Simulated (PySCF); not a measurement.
Gas-phase reaction: GaHCl₂ + 2 HCl → GaH₃ + 4 Cl

Energies from PySCF, thermal terms from the rigid-rotor harmonic-oscillator model, ideal gas at 1 bar. † marks an energy on the PBE0/def2-TZVP geometry and frequencies; other levels use their own. CCSD(T) freezes the core. Open shells (unrestricted): Cl (multiplicity 2, electronic degeneracy 6); the rest are closed-shell singlets. Spin-orbit splitting is ignored; it lowers the true energy and changes the entropy of Cl. Ga: all electrons, no relativistic terms. GaHCl₂, GaH₃: computed as isolated molecules; such fragments, hydroxides, amides, oligomers or adducts are transient or little studied in the gas. CCSD(T) isn't extrapolated to the basis-set limit; its ΔH°(298 K) is 983.9 kJ in def2-SVP and 1047.3 kJ in def2-TZVPP. The harmonic model lacks anharmonicity and excited electronic states, which grow with temperature; levels with a mode under 35 cm⁻¹ are left out.

```tsv
level	ΔE electronic, kJ	ΔH°(298 K), kJ	ΔS°(298 K), J/K	ΔG°(2000 K), kJ
CCSD(T)/def2-SVP†	992	984	218	531
CCSD(T)/def2-TZVPP†	1055	1047	218	594
M06-2X/def2-TZVP†	1106	1099	218	645
PBE/def2-TZVP†	1105	1098	218	644
PBE0/def2-QZVP†	1087	1079	218	626
PBE0/def2-SVP†	1070	1063	218	609
PBE0/def2-TZVP	1083	1075	218	622
r2SCAN/def2-TZVP†	1095	1087	218	634
LDA/def2-TZVP†	1261	1253	218	800
ωB97M-V/def2-TZVP†	1092	1084	218	631
```
ΔH° is lowest at CCSD(T)/def2-SVP† and highest at LDA/def2-TZVP†. No reference value is set beside these.
